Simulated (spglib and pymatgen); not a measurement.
## PrPdPb in P-62m

Space group P-62m (No. 189); a = b = 7.834 Å, c = 4.144 Å, α = β = 90.00°, γ = 120.00°

```tsv
atom	site	symmetry	x	y	z
Pr	3g	m2m	0.4092	0.4092	0.5000
Pd	2c	-6..	0.3333	0.6667	0.0000
Pd	1b	-62m	0.0000	0.0000	0.5000
Pb	3f	m2m	0.0000	0.2561	0.0000
```

All Pd atoms are moved by 0.15 Å along [001], the rest is kept.

Task: Which space group has the crystal after this change?

Result: Trigonal, point group 3m (order 6, from 12), Pearson symbol hP9. Geometry alone; nothing is said of energy. Sites in one of the equivalent settings:

Space group P31m (No. 157); a = 7.834 Å, b = 7.834 Å, c = 4.144 Å, α = 90.00°, β = 90.00°, γ = 120.00°

```json
[
 {"atom": "Pr", "site": "3c", "symmetry": "..m", "x": "0.4092", "y": "0.4092", "z": "0.5000"},
 {"atom": "Pd", "site": "2b", "symmetry": "3..", "x": "0.3333", "y": "0.6667", "z": "0.0362"},
 {"atom": "Pd", "site": "1a", "symmetry": "3.m", "x": "0.0000", "y": "0.0000", "z": "0.5362"},
 {"atom": "Pb", "site": "3c", "symmetry": "..m", "x": "0.0000", "y": "0.2561", "z": "0.0000"}
]
```

The structure is the DFT-relaxed one (GGA, GGA+U or r2SCAN) of Materials Project entry mp-1095120. Analysis: spglib and pymatgen, 0.01 Å.
